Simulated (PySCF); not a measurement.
Gas-phase reaction: 4 SiH₂ + 3 C₃H₅ (allyl) + NH₂ ⇌ 4 (CH₃)₂Si + HCN

Energies from PySCF, thermal terms from the rigid-rotor harmonic-oscillator model, ideal gas at 1 bar. S°(298 K) at PBE0/def2-TZVP differs from the NASA 1993 table for C₃H₅ (allyl) (-17 J/mol/K); whether the harmonic model or the table's entry is off was not settled. † marks an energy on the PBE0/def2-TZVP geometry and frequencies; other levels use their own. MP2 and CCSD(T) freeze the core. 6-31G* has spherical d functions here. Open shells (unrestricted): C₃H₅ (allyl) (multiplicity 2), NH₂ (multiplicity 2); the rest are closed-shell singlets. B3LYP is the form with VWN-RPA correlation. No R ln 2 is added for the mirror-image form of (CH₃)₂Si. (CH₃)₂Si: computed as isolated molecules; such fragments, hydroxides, amides, oligomers or adducts are transient or little studied in the gas. MP2 isn't extrapolated to the basis-set limit; its ΔH°(298 K) is -1126.6 kJ in def2-SVP and -1195.8 kJ in def2-TZVPP. CCSD(T) isn't extrapolated to the basis-set limit; its ΔH°(298 K) is -964.8 kJ in def2-SVP and -1031.8 kJ in def2-TZVPP. The harmonic model lacks anharmonicity and excited electronic states, which grow with temperature; levels with a mode under 35 cm⁻¹ are left out. Internal rotation in (CH₃)₂Si is treated as a harmonic vibration of one conformer, which makes the entropy rough. Warning, spin contamination: C₃H₅ (allyl) (CCSD(T)/def2-SVP†, CCSD(T)/def2-TZVPP†, HF/def2-TZVP†, MP2/def2-SVP†).

```
level                ΔE electronic, kJ  ΔH°(298 K), kJ  ΔS°(298 K), J/K  ΔG°(1000 K), kJ
-------------------  -----------------  --------------  ---------------  ---------------
B3LYP/6-31G*                     -1044            -954             -398             -562
B3LYP/def2-TZVP†                 -1025            -940             -408             -541
CCSD(T)/def2-SVP†                -1049            -965             -408             -565
CCSD(T)/def2-TZVPP†              -1116           -1032             -408             -632
HF/def2-TZVP†                     -733            -649             -408             -250
MP2/def2-SVP†                    -1211           -1127             -408             -727
PBE/def2-SVP                     -1097           -1015             -407             -618
PBE0/def2-SVP†                   -1091           -1007             -408             -607
PBE0/def2-TZVP                   -1103           -1019             -408             -619
ωB97M-V/def2-TZVP†               -1146           -1061             -408             -662
```
ΔH° is lowest at MP2/def2-SVP† and highest at HF/def2-TZVP†. No reference value is set beside these.
